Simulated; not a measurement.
Spin states of Al(Me)(OSiH3)2, started from a rough parent molecule geometry. Each multiplicity (1, 3) was relaxed separately from this start (or a copy with other small noise):

```xyz
15

Al     0.2374     0.3395     0.2974
C      1.0436     1.7238     1.5268
H      1.7338     1.3063     2.2555
H      0.2708     2.3044     2.0122
H      1.6508     2.4223     0.8974
O     -0.8868     0.8340    -0.8507
Si    -1.9448     1.2104    -1.9674
H     -3.2964     0.8669    -1.4387
H     -1.6629     0.4332    -3.1663
H     -1.7843     2.6704    -2.1743
O      0.5928    -1.2971     0.4274
Si     0.9488    -2.9053     0.5282
H     -0.3108    -3.5705     0.9060
H      1.9891    -3.0639     1.5308
H      1.4189    -3.2745    -0.7843
```

Charge 0. Energies are electronic, without zero-point terms. Runs at multiplicity 5 are not shown (unconverged, doubtful or too high), so this orders the listed states alone. The multiplicity alone is fixed; the spatial state is the one that the search reached.

Results with PBE0/def2-TZVP (unrestricted):

```
state    ΔE (kcal/mol)  <S²>  point group                                                    bonding                                                                Hessian
-------  -------------  ----  -----------  ---------------------------------------------------------  ---------------------------------------------------------------------
singlet            0.0  0.00           C1                                same bonds, trigonal planar            not proven a minimum (small imaginary modes left: 12i cm⁻¹)
triplet           81.6  2.01           C1  complex of AlH6O2Si2 + CH3 (closest contact Al···C 3.0 Å)  very flat minimum (lowest mode 18 cm⁻¹; its symmetry is not resolved)
```

- singlet: distances Al1–C2 1.934 Å, Al1–O6 1.683 Å, Al1–O11 1.683 Å; angles at Al1 118, 120, 121°.
- triplet: distances Al1–O6 1.690 Å, Al1–O11 1.691 Å; angles at Al1 119°.

triplet: Which piece holds the spin is not read from the run.
triplet: Distances between the pieces and their soft modes are only loosely converged.
